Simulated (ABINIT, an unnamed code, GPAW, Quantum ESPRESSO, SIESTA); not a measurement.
# One structure in several programs: CsMg6B (P1, 8 atoms in the cell)

Self-consistent single point, at a second geometry (lattice scaled by 0.98). First geometry:

```xyz
8
Lattice="3.4880 0.0000 0.0000 0.0000 4.7472 7.0431 0.0000 -4.7472 7.0431" Properties=species:S:1:pos:R:3 pbc="T T T"
Cs     1.7761    -0.0321    11.7421
Mg     1.6528    -2.5453     7.9112
Mg     1.7250     2.6711     8.0012
Mg    -0.1032    -1.3710     5.6706
Mg     0.1125     1.2865     5.4685
Mg     0.0175    -0.0139     8.1340
Mg    -0.0584    -0.1459     2.7053
B      1.8538     0.1505     6.7119
```

Shared settings, as the unnamed code writes them: kpoints.mp_grid.grid = 5 2 2; scf.occupations.method = gaussian; scf.occupations.width = 0.1 eV. Potentials and cutoffs stand in the table.

| code | model | ΔF from the first geometry (meV/atom) | pressure (GPa) | largest force (eV/Å) | cutoff |
|---|---|---|---|---|---|
| Quantum ESPRESSO | PBEsol, GBRV 1.5 ultrasoft (PBESOL) pseudopotentials | 2.2 | 1.06 | 1.442 | 40 Ry |
| SIESTA | GGA PBEsol, numerical atomic orbitals DZP, PseudoDojo PBEsol standard norm-conserving potentials (rewritten from UPF to PSML) | 16.5 | 2.67 | 1.840 | grid 400 Ry |
| GPAW | PBEsol, GPAW PAW datasets PBEsol (made by gpaw-setup) | 2.6 | – | 1.456 | 900 eV |
| unnamed code | PBEsol, PAW files made with PBE | 2.3 | 1.06 | 1.439 | 420 eV |
| ABINIT | PBEsol, norm-conserving pseudopotentials (PseudoDojo nc-sr-04 PBEsol standard) | 2.6 | 1.09 | 1.455 | 1143 eV |

Size of the force on each atom (eV/Å): Sizes of forces hide their directions.

```json
[
 {"code": "Quantum ESPRESSO", "Cs1": "0.143", "Mg2": "0.500", "Mg3": "0.419", "Mg4": "0.836", "Mg5": "0.730", "Mg6": "1.442", "Mg7": "0.220", "B8": "1.160"},
 {"code": "SIESTA", "Cs1": "0.215", "Mg2": "0.782", "Mg3": "0.618", "Mg4": "1.288", "Mg5": "1.131", "Mg6": "1.840", "Mg7": "0.358", "B8": "1.198"},
 {"code": "GPAW", "Cs1": "0.149", "Mg2": "0.502", "Mg3": "0.418", "Mg4": "0.844", "Mg5": "0.738", "Mg6": "1.456", "Mg7": "0.221", "B8": "1.168"},
 {"code": "unnamed code", "Cs1": "0.144", "Mg2": "0.499", "Mg3": "0.419", "Mg4": "0.834", "Mg5": "0.729", "Mg6": "1.439", "Mg7": "0.219", "B8": "1.159"},
 {"code": "ABINIT", "Cs1": "0.144", "Mg2": "0.507", "Mg3": "0.416", "Mg4": "0.845", "Mg5": "0.741", "Mg6": "1.455", "Mg7": "0.219", "B8": "1.166"}
]
```

A dash marks a value that a program does not give, or that is left out as unsure.

The spread over the programs that give each value: ΔF from the first geometry within 14.3 meV/atom; pressure within 1.61 GPa; largest force within 0.401 eV/Å.

SIESTA uses small atom-centred bases, whose incompleteness enters pressures, forces and empty levels differently from a plane-wave cutoff. The unnamed code's pressure is given at a fixed set of plane waves, as the other plane-wave codes print theirs. The pressure of GPAW is left out: its cutoff lies under the one at which its stress was checked. In the pressure, SIESTA (by 1.61) lies more than 1 GPa from the median of the plane-wave programs. In the force vectors, SIESTA (by 0.460) lies more than 0.08 eV/Å from the median of the plane-wave programs.

The shared mesh is coarse (it stands for a supercell whose shortest vector is 17 Å), so the values are not converged in it.

The starting cell comes from a database of computed structures (which also holds hypothetical and non-ambient phases and stackings), without a prior relaxation at this level. Its atoms were displaced at random from the sites of space group no. 38. For this run, on top of that: lattice scaled by 0.98.

Left out of this page: CP2K (unsound by tests on forces, stress, charge or solver warnings).

Keys are those of the unnamed code.
